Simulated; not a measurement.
Cost against accuracy: basis.ecutwfc for a (100) slab of TlSb (cut from a parent of space group no. 186; 8 atoms in the cell)

Cell: a = 5.1605 Å, b = 8.4518 Å, c = 21.3683 Å, α = 90.00°, β = 90.00°, γ = 90.00°.

Method: revPBE, default PAW files made with PBE (plane waves).

Base settings: basis.ecutwfc = 420 eV; kpoints.mp_grid.grid = 5 3 1; hamiltonian.xc = revpbe; hamiltonian.pseudopotentials = {kind: paw} (the program's default PAW files); scf.occupations.method = gaussian; scf.occupations.width = 0.2 eV.

Misses are taken against the tightest run, 840 eV, which need not be fully converged itself. The energy is the free energy per atom.

The count of work is k-points × plane waves × bands × iterations; it is no time, and leaves out set-up, grids and terms that scale otherwise. Core times come from one kind of shared machine and are given to one figure; runs under 30 s give none.

The starting cell was generated: these elements placed on a structure prototype, without a prior relaxation; it need not be a known phase or ordering of this composition. The slab is cut from that crystal, and its faces are unrelaxed. Its lattice was rescaled in the plane by a random factor within 2.5 % of one.

```csv
basis.ecutwfc,energy less reference (meV/atom),largest difference in the force on any atom (eV/Å),count of work / reference,core time / reference (rough)
170 eV,24459.08,0.492,0.10,–
210 eV,5090.98,0.263,0.12,–
250 eV,925.23,0.030,0.16,–
295 eV,103.65,0.004,0.21,–
335 eV,10.27,0.000,0.23,–
380 eV,2.25,0.000,0.27,–
420 eV,1.45,0.000,0.32,–
485 eV,0.26,0.000,0.40,–
545 eV,0.11,0.000,0.52,0.4
630 eV,0.06,0.000,0.59,0.6
735 eV,0.04,0.000,0.74,0.6
840 eV,0.00,0.000,1.0,1
```

Coarsest setting among those run that, with all tighter ones, holds the energy within 1 meV/atom of the reference: 485 eV, off by 0.26 meV/atom; it needs 0.40 of the reference's count of work.

The step from 170 eV to 335 eV: it takes the miss in the energy from 24000 to 10 meV/atom, for 2.3 times the count of work.

Keys are those of the program.
